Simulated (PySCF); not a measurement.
Gas-phase reaction: 2 C3H8 + 2 C2H2 (acetylene) → 5 C2H4

Method: PySCF energies (xtb for GFN2) plus ideal-gas RRHO corrections (1 bar). The comparison is the NASA 1993 polynomial table, which mixes measured and estimated data. † marks an energy on the PBE0/def2-TZVP geometry and frequencies; other levels use their own. MP2 freezes the core. 6-31G* has spherical d functions here. All species are closed-shell singlets. B3LYP is the form with VWN-RPA correlation. MP2 isn't extrapolated to the basis-set limit; its ΔH°(298 K) is 66.8 kJ in def2-SVP and 54.0 kJ in def2-TZVPP. The harmonic model lacks anharmonicity and excited electronic states, which grow with temperature; levels with a mode under 35 cm⁻¹ are left out. Internal rotation in C3H8 is treated as a harmonic vibration of one conformer, which makes the entropy rough.

| level | ΔH°(298 K), kJ | minus table | ΔG°(1800 K), kJ |
|---|---|---|---|
| table | 15.5 | - | -227.4 |
| B3LYP/6-31G* | -3.2 | -18.7 | -246.3 |
| BLYP/def2-TZVP† | -42.7 | -58.2 | -289.7 |
| GFN2-xTB | 134.9 | 119.4 | -111.9 |
| HF/def2-TZVP† | -27.3 | -42.8 | -274.2 |
| MP2/def2-SVP† | 66.8 | 51.3 | -180.1 |
| PBE/def2-TZVP† | -3.0 | -18.5 | -249.9 |
| PBE0/def2-QZVP† | 11.4 | -4.1 | -235.5 |
| PBE0/def2-SVP† | 23.6 | 8.1 | -223.3 |
| LDA/def2-TZVP† | 47.0 | 31.5 | -199.9 |
| ωB97M-V/def2-TZVP† | 14.8 | -0.7 | -232.1 |
| ωB97X-V/def2-TZVP† | 22.5 | 7.0 | -224.4 |
